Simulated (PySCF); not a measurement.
Gas-phase reaction: SiH2 + 2 H = SiH4

Energies from PySCF, thermal terms from the rigid-rotor harmonic-oscillator model, ideal gas at 1 bar. 'Table' is the NASA 1993 thermochemical table (part measured, part estimated). † marks an energy on the PBE0/def2-TZVP geometry and frequencies. MP2 freezes the core. Open shells (unrestricted): H (multiplicity 2); the rest are closed-shell singlets. For this reaction the table lies outside the span of B3LYP, CCSD(T), M06-2X, MP2, PBE0, r2SCAN, ωB97M-V, ωB97X-V in their largest bases here; which side is off was not settled. MP2 isn't extrapolated to the basis-set limit; its ΔH°(298 K) is -640.6 kJ in def2-SVP and -660.8 kJ in def2-TZVPP. The harmonic model lacks anharmonicity and excited electronic states, which grow with temperature; levels with a mode under 35 cm⁻¹ are left out. The table's entry may be an old estimate for SiH2 (not checked at source).

```json
[
 {"level": "table", "ΔH°(298 K), kJ": "-647.0", "minus table": "-", "ΔG°(1200 K), kJ": "-348.0"},
 {"level": "M06-2X/def2-TZVP†", "ΔH°(298 K), kJ": "-663.1", "minus table": "-16.1", "ΔG°(1200 K), kJ": "-367.6"},
 {"level": "MP2/def2-SVP†", "ΔH°(298 K), kJ": "-640.6", "minus table": "6.4", "ΔG°(1200 K), kJ": "-345.1"},
 {"level": "MP2/def2-TZVPP†", "ΔH°(298 K), kJ": "-660.8", "minus table": "-13.8", "ΔG°(1200 K), kJ": "-365.4"},
 {"level": "PBE/def2-TZVP†", "ΔH°(298 K), kJ": "-654.0", "minus table": "-7.0", "ΔG°(1200 K), kJ": "-358.5"},
 {"level": "LDA/def2-TZVP†", "ΔH°(298 K), kJ": "-718.5", "minus table": "-71.5", "ΔG°(1200 K), kJ": "-423.1"},
 {"level": "ωB97M-V/def2-TZVP†", "ΔH°(298 K), kJ": "-666.9", "minus table": "-19.9", "ΔG°(1200 K), kJ": "-371.5"},
 {"level": "ωB97X-V/def2-TZVP†", "ΔH°(298 K), kJ": "-680.4", "minus table": "-33.4", "ΔG°(1200 K), kJ": "-385.0"}
]
```
